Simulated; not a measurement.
## Convergence series on ZnS (P6_3mc, 4 atoms in the cell)

```yaml
crystal:
  lattice:
    - [3.80580, 0.00000, 0.00000]
    - [-1.90290, 3.29592, 0.00000]
    - [0.00000, 0.00000, 6.23798]
  atoms:
    - { symbol: Zn, position: [0.33333, 0.66667, 0.00014] }
    - { symbol: Zn, position: [0.66667, 0.33333, 0.50014] }
    - { symbol: S, position: [0.33333, 0.66667, 0.37486] }
    - { symbol: S, position: [0.66667, 0.33333, 0.87486] }
```

Method of the run: HSE06, default PAW files made with PBE (plane waves).

The starting cell comes from a database of computed structures (which also holds hypothetical and non-ambient phases and stackings), without a prior relaxation at this level. The program's pressure includes its estimate of the finite-basis (Pulay) stress.

Held fixed: basis.ecutwfc = 420 eV; hamiltonian.xc = hse06; hamiltonian.pseudopotentials = {kind: paw} (the program's default PAW files); scf.occupations.method = fixed.

ΔF is the free energy per atom less that of the last row (8 8 5).

| kpoints.mp_grid.grid | ΔF (meV/atom) | pressure (GPa) | largest force (eV/Å) | gap on the mesh (eV) | k-points | iterations | rough core time (s) |
|---|---|---|---|---|---|---|---|
| 4 4 2 | 9.5 | 1.78 | 0.016 | 3.466 | 8 | 13 | 40 |
| 5 5 3 | 2.4 | 1.70 | 0.008 | 3.455 | 10 | 13 | 70 |
| 6 6 3 | 0.79 | 1.67 | 0.006 | 3.452 | 14 | 18 | 90 |
| 8 8 5 | 0.00 | 1.65 | 0.005 | 3.451 | 30 | 13 | 300 |

Energy within 2 meV/atom of the last row: from kpoints.mp_grid.grid = 6 6 3 on; the one before it is off by 2.4 meV/atom. Only the last setting checks this, so the series should go further.

The gap is read on the k-point mesh of the run and can differ from the gap over the whole zone at this level.

Keys are those of the program.
